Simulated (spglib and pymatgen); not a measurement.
## Dy₂Ga₈Co: one structure

A powder of Dy₂Ga₈Co is tetragonal.

Simulated powder pattern, Cu Kα1, λ = 1.54056 Å (kinematic, ideal powder, no thermal factors, no anomalous dispersion; the 18 strongest lines at most, above 1 %, up to 2θ = 90°):

```csv
2θ (°),I/Imax (%)
16.06,4.5
21.19,22
31.24,8.7
32.37,13
34.33,54
39.01,100
40.88,24
43.15,58
44.87,9.0
48.55,5.1
54.96,5.7
60.94,29
62.67,19
67.25,5.6
73.45,12
76.09,14
76.34,26
77.57,14
```

Task: Index the lines and give the lattice centring and cell parameters.

Result: Centring P, a = b = 4.1896 Å, c = 11.0286 Å, α = β = γ = 90.00°. Lines: 16.06° (002), 21.19° (100), 31.24° (111), 32.37° (103), 34.33° (112), 39.01° (113), 40.88° (005), 43.15° (200), 44.87° (114), 48.55° (210), 54.96° (213), 60.94° (205), 62.67° (220), 67.25° (117), 73.45° (312), 76.09° (118), 76.34° (313), 77.57° (225). The structure behind the pattern has space group P4/mmm (No. 123); the lines alone need not fix it.

Structure: Materials Project mp-1102381, relaxed with DFT. Worked out with spglib and pymatgen to 0.01 Å.
